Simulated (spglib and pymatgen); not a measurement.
```cif
data_Mg2O8Te2
_chemical_formula_sum 'Mg2 Te2 O8'
_space_group_name_H-M_alt 'P2/c'
_space_group_IT_number 13
_space_group_name_Hall '-P 2yc'
_cell_length_a 4.69210
_cell_length_b 5.58573
_cell_length_c 5.03035
_cell_angle_alpha 90.000
_cell_angle_beta 93.116
_cell_angle_gamma 90.000
loop_
_atom_site_label
_atom_site_type_symbol
_atom_site_symmetry_multiplicity
_atom_site_Wyckoff_symbol
_atom_site_fract_x
_atom_site_fract_y
_atom_site_fract_z
_atom_site_occupancy
Mg1 Mg 2 e 0.00000 0.15310 0.75000 1
Te1 Te 2 f 0.50000 0.33351 0.25000 1
O1 O 4 g 0.24016 0.12243 0.09481 1
O2 O 4 g 0.28203 0.60447 0.06622 1
```

### Question
Compute the powder pattern for Co Kα radiation (λ = 1.79026 Å).

### Answer
Simulated powder pattern, Co Kα, λ = 1.79026 Å (kinematic, ideal powder, no thermal factors, no anomalous dispersion; the 30 strongest lines at most, above 1 %, up to 2θ = 90°):

| 2θ (°) | d (Å) | I/Imax (%) | hkl |
|---|---|---|---|
| 18.44 | 5.586 | 35 | (010) |
| 22.03 | 4.685 | 100 | (100) |
| 27.73 | 3.735 | 90 | (011) |
| 28.88 | 3.590 | 70 | (110) |
| 34.96 | 2.980 | 97 | (-1 1 1) |
| 36.42 | 2.865 | 84 | (111) |
| 37.39 | 2.793 | 9.3 | (020) |
| 41.76 | 2.511 | 24 | (002) |
| 43.03 | 2.441 | 34 | (021) |
| 43.82 | 2.399 | 8.4 | (120) |
| 44.93 | 2.343 | 11 | (200) |
| 46.55 | 2.265 | 30 | (-1 0 2) |
| 49.41 | 2.142 | 42 | (121) |
| 50.48 | 2.099 | 11 | (-1 1 2) |
| 52.56 | 2.022 | 9.9 | (-2 1 1) |
| 52.64 | 2.019 | 11 | (112) |
| 54.67 | 1.949 | 14 | (211) |
| 57.28 | 1.867 | 8.6 | (022) |
| 61.08 | 1.761 | 21 | (-2 0 2) |
| 62.31 | 1.730 | 27 | (130) |
| 63.01 | 1.713 | 25 | (-2 2 1) |
| 64.90 | 1.668 | 43 | (221)+(202) |
| 70.96 | 1.542 | 16 | (-1 1 3) |
| 73.63 | 1.494 | 11 | (113) |
| 75.51 | 1.462 | 11 | (-3 1 1) |
| 76.97 | 1.438 | 12 | (-1 3 2) |
| 77.12 | 1.436 | 21 | (023) |
| 78.12 | 1.421 | 11 | (311) |
| 78.70 | 1.412 | 15 | (132) |
| 83.41 | 1.345 | 8.8 | (041) |

Structure: Materials Project mp-1210588, relaxed with DFT. By spglib and pymatgen, symprec 0.01 Å.
